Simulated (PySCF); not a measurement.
Gas-phase reaction: SiCl3F + 2 Si → 3 SiCl + F

Computed with PySCF and rigid-rotor harmonic-oscillator thermochemistry at 1 bar. † marks an energy on the PBE0/def2-TZVP geometry and frequencies; other levels use their own. MP2 freezes the core. Open shells (unrestricted): Si (multiplicity 3), SiCl (multiplicity 2), F (multiplicity 2); the rest are closed-shell singlets. Spin-orbit splitting is ignored; it lowers the true energy and changes the entropy of Si, SiCl, F. MP2 isn't extrapolated to the basis-set limit.

| level | ΔH°(298 K), kJ |
|---|---|
| M06-2X/def2-TZVP† | … |
| MP2/def2-SVP† | 548 |
| MP2/def2-TZVPP† | … |
| PBE/def2-SVP | 468 |
| PBE0/def2-QZVP† | 481 |
| LDA/def2-TZVP† | 553 |
| ωB97X-V/def2-TZVP† | … |

Problem. Fill in the missing entries.

Solution. 
- M06-2X/def2-TZVP†, ΔH°(298 K), kJ: 488
- MP2/def2-TZVPP†, ΔH°(298 K), kJ: 571
- ωB97X-V/def2-TZVP†, ΔH°(298 K), kJ: 502
